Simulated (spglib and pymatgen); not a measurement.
# Ba₂PrTaO₆: a form to analyse

```cif
data_Ba8O24Pr4Ta4
_chemical_formula_sum 'Ba8 Pr4 Ta4 O24'
_space_group_name_H-M_alt 'Fm-3m'
_space_group_IT_number 225
_space_group_name_Hall '-F 4 2 3'
_cell_length_a 8.73490
_cell_length_b 8.73490
_cell_length_c 8.73490
_cell_angle_alpha 90.000
_cell_angle_beta 90.000
_cell_angle_gamma 90.000
loop_
_atom_site_label
_atom_site_type_symbol
_atom_site_symmetry_multiplicity
_atom_site_Wyckoff_symbol
_atom_site_fract_x
_atom_site_fract_y
_atom_site_fract_z
_atom_site_occupancy
Ba1 Ba 8 c 0.25000 0.25000 0.25000 1
Pr1 Pr 4 b 0.50000 0.50000 0.50000 1
Ta1 Ta 4 a 0.00000 0.00000 0.00000 1
O1 O 24 e 0.00000 0.00000 0.23032 1
```

Question: With the formal charges Ba +2, Pr +3, Ta +5, O -2, give the electrostatic site potentials and the Ewald energy per formula unit.

Answer: Ewald energy -342.82 eV per Ba2PrTaO6 (-33077 kJ/mol). Potentials: Ba (8c) -17.69 V, Pr (4b) -30.71 V, Ta (4a) -51.97 V, O (24e) 21.91 V (zero of potential: the cell average). This is the point-charge term alone, without repulsion, polarisation or covalency.

Structure: Materials Project mp-1205670, relaxed with DFT. (spglib and pymatgen; tolerance 0.01 Å.)
